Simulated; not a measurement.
The Bader charge of Ti in a series of structures.

Cell A: TiC (rock salt, Fm-3m), 2 atoms in the cell; spin state with PBE: run without spin, k-point mesh 14×14×14 on the run's own vectors.
TiC is modelled in the cubic space group Fm-3m (No. 225), the rock salt structure, Pearson symbol cF8. Lattice parameters: a = b = c = 4.291 Å, α = β = γ = 90.00°. Ti on 4a is surrounded by 6 C at 2.146 Å and 12 Ti at 3.034 Å. C on 4b is coordinated by 6 Ti at 2.146 Å (octahedral). (Neighbours: up to the widest gap in distance over summed covalent radii, below 1.35, at either atom; cation-cation and far metal-metal contacts left out.)
(The calculation used a cell of 2 atoms; values per cell refer to that cell.)

Cell B: TiCl3 (R-3), 8 atoms in the cell; metallic (partly filled levels) with PBE; spin state with PBE: parallel moments, net moment 2.0 μB a cell, k-point mesh 8×8×8 on the run's own vectors.
```
TiCl3
1.0
   -2.97762     5.15739     0.00000
   -5.95524     0.00000     0.00000
   -2.97762     1.71913     5.87198
Ti Cl
2 6
Direct
  0.33340   0.33340   0.99981
  0.66660   0.66660   0.00019
  0.42156   0.73811   0.76088
  0.57844   0.26189   0.23912
  0.73811   0.07945   0.76088
  0.26189   0.92055   0.23912
  0.07945   0.42156   0.76088
  0.92055   0.57844   0.23912
```

Computed with an electronic-structure code (plane waves, PAW), the program's default PAW set, cutoff 420 eV. The structures are at rest with PBE+D3(BJ); other levels are single points on them. Neutral cells; Fermi-Dirac smearing of at most 0.05 eV in the solids, energies taken to zero width. The lattices are those relaxed with PBE+D3(BJ), so at other levels the solids can be strained. Cells are local rest points, mostly with their start's symmetry. No search over spin orders was made beyond those shown. A dispersion term ran beside these levels; it doesn't touch the electrons. Electrons of density maxima off the nuclei are shared among the atoms. Mean over the atoms, with the range where they differ; positive means electrons lost.

Problem. Give the Bader charge of Ti (e) at the level PBE, cell by cell.

Solution. 
```csv
system,PBE
A,1.69
B,1.79
```

With PBE the value of B exceeds that of A by 0.1 e.

The program is an electronic-structure code.
